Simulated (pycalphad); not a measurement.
Source of the numbers: pycalphad with the COST 507 light-alloy database (1999); pressure 1 atm. The database dates from 1999; later assessments differ in places, in temperatures and in the compounds included.

### Question
How does the equilibrium phase assembly of Al-28.96Ce (wt.%) change on cooling from 1750 K to 500 K?

### Answer
```
T (K)           phases above          phases below
------  --------------------  --------------------
1215.4                LIQUID  AL11_CEND3L + LIQUID
897.0   AL11_CEND3L + LIQUID  AL11_CEND3L + FCC_A1
```
Changes were sought between steps of 25 K, so a narrower field can be missed.

Database names, with the compositions (at.%) that they take in these runs: AL11_CEND3L: Al 79 Ce 21. FCC_A1 is fcc.
